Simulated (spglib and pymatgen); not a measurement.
Na2Nd2Ti3O10: one structure

An unreduced description of a crystal follows.

```
CELL_PARAMETERS angstrom
      6.58086     7.56812    10.66673
      0.58402    -2.93842     2.41968
      8.58244    12.46484     3.87212
ATOMIC_POSITIONS crystal
  Na 0.88387 0.86282 0.96111
  Na 0.45987 0.43882 0.53711
  Nd 0.59657 0.57552 0.67381
  Nd 0.74717 0.72612 0.82441
  O  0.67187 0.15082 0.74911
  O  0.54007 0.01902 0.61731
  O  0.04007 0.51902 0.11731
  O  0.23917 0.21812 0.31641
  O  0.37987 0.35882 0.45711
  O  0.30367 0.78262 0.38091
  O  0.96387 0.94282 0.04111
  O  0.10457 0.08352 0.18181
  O  0.80367 0.28262 0.88091
  O  0.17187 0.65082 0.24911
  Ti 0.31857 0.29752 0.39581
  Ti 0.17187 0.15082 0.24911
  Ti 0.02517 0.00412 0.10241
```

Problem. Find the space group, the conventional cell and the occupied Wyckoff positions.

Solution. Tetragonal, point group 4/mmm, Pearson symbol tI34; the primitive cell holds 17 atoms. Sites, in one of the equivalent choices of origin:

Space group I4/mmm (No. 139); a = b = 3.851 Å, c = 28.771 Å, α = β = γ = 90.00°

```tsv
atom	site	symmetry	x	y	z
Na	4e	4mm	0.0000	0.0000	0.2880
Nd	4e	4mm	0.0000	0.0000	0.4247
Ti	4e	4mm	0.0000	0.0000	0.1467
Ti	2a	4/mmm	0.0000	0.0000	0.0000
O	8g	2mm.	0.0000	0.5000	0.1318
O	4e	4mm	0.0000	0.0000	0.2080
O	4c	mmm.	0.0000	0.5000	0.0000
O	4e	4mm	0.0000	0.0000	0.0673
```

Coordinates from mp-6119 of the Materials Project (computed, not measured). By spglib and pymatgen, symprec 0.01 Å.
